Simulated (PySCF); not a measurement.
FSi, SMILES [Si]F (connectivity only; charge and spin as stated), neutral, multiplicity 2. Geometry optimised at B3LYP-D3(BJ)/def2-TZVPD.

These are B3LYP-D3(BJ)/def2-TZVPD (PySCF 2.14.0) values and carry that method's errors.

Harmonic wavenumbers (cm⁻¹): 827. Rotational constants (GHz): 17.00 (linear); symmetry number 1.

### Question
Work out the zero-point energy and the ideal-gas rigid-rotor harmonic-oscillator thermochemistry at 298.15 K and 1 atm.

### Answer
ZPE = ½ Σ hcν = ½ × 827 cm⁻¹ = 4.95 kJ/mol. H − E(el) = 13.81 kJ/mol. Entropy in J/(mol K): translation 156.79, rotation 57.38, vibration 0.78, spin 5.76, total 220.71. G − E(el) = -51.99 kJ/mol. Cp = 31.64 J/(mol K).
